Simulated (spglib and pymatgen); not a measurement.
Space group Fm-3m (No. 225); a = 5.839 Å, b = 5.839 Å, c = 5.839 Å, α = 90.00°, β = 90.00°, γ = 90.00°

```tsv
atom	site	symmetry	x	y	z
Tb	4b	m-3m	0.5000	0.5000	0.5000
As	4a	m-3m	0.0000	0.0000	0.0000
```

List all atoms of the conventional cell.

8 atoms, in fractional coordinates:

```
atom       x       y       z
----  ------  ------  ------
Tb    0.0000  0.0000  0.5000
Tb    0.0000  0.5000  0.0000
Tb    0.5000  0.0000  0.0000
Tb    0.5000  0.5000  0.5000
As    0.0000  0.0000  0.0000
As    0.0000  0.5000  0.5000
As    0.5000  0.0000  0.5000
As    0.5000  0.5000  0.0000
```

Structure: Materials Project mp-2640, relaxed with DFT. Analysis: spglib and pymatgen, 0.01 Å.
